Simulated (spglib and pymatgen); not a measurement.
## Sm₅Ir₃ structure problem

The cell below is in an arbitrary setting: basis, origin, orientation and order of atoms are not standard.

```
CELL_PARAMETERS angstrom
     11.07679     0.00000     6.48149
     11.07679    11.07679     0.00000
     11.07679    11.07679     6.48149
ATOMIC_POSITIONS crystal
  Ir 0.69489 0.84539 0.82104
  Ir 0.00215 0.65265 0.51378
  Ir 0.00215 0.65265 0.01378
  Ir 0.00215 0.34539 0.51378
  Ir 0.00215 0.34539 0.01378
  Ir 0.50215 0.37658 0.63622
  Ir 0.30941 0.15265 0.20652
  Ir 0.30941 0.15265 0.70652
  Ir 0.50215 0.87658 0.13622
  Ir 0.69489 0.84539 0.32104
  Ir 0.50215 0.12146 0.39134
  Ir 0.50215 0.62146 0.89134
  Sm 0.61970 0.54553 0.25978
  Sm 0.00215 0.74902 0.76378
  Sm 0.61970 0.34296 0.75978
  Sm 0.79958 0.95251 0.35280
  Sm 0.00215 0.24902 0.76378
  Sm 0.20472 0.04553 0.17476
  Sm 0.79958 0.84296 0.07990
  Sm 0.38460 0.92798 0.99488
  Sm 0.38460 0.72541 0.49488
  Sm 0.61970 0.07006 0.53268
  Sm 0.79958 0.57006 0.85280
  Sm 0.20472 0.77263 0.94766
  Sm 0.79958 0.22541 0.57990
  Sm 0.38460 0.45251 0.26778
  Sm 0.20472 0.42798 0.67476
  Sm 0.00215 0.24902 0.26378
  Sm 0.00215 0.74902 0.26378
  Sm 0.38460 0.65508 0.76778
  Sm 0.61970 0.27263 0.03268
  Sm 0.20472 0.15508 0.44766
```

Q: Reduce this cell to its standard setting and name the space group.

A: Tetragonal, point group 4/mmm, Pearson symbol tP32; the primitive cell holds 32 atoms. Sites, in one of the equivalent choices of origin:

Space group P4/ncc, origin choice 1 (No. 130); a = 11.0768 Å, b = 11.0768 Å, c = 6.4815 Å, α = 90.00°, β = 90.00°, γ = 90.00°

| atom | site | symmetry | x | y | z |
|---|---|---|---|---|---|
| Sm | 16g | 1 | 0.2075 | 0.4101 | 0.1135 |
| Sm | 4b | -4.. | 0.0000 | 0.0000 | 0.0000 |
| Ir | 8f | ..2 | 0.1536 | 0.1536 | 0.2500 |
| Ir | 4c | 4.. | 0.5000 | 0.0000 | 0.1276 |

Structure: Materials Project mp-1199558, relaxed with DFT. Worked out with spglib and pymatgen to 0.01 Å.
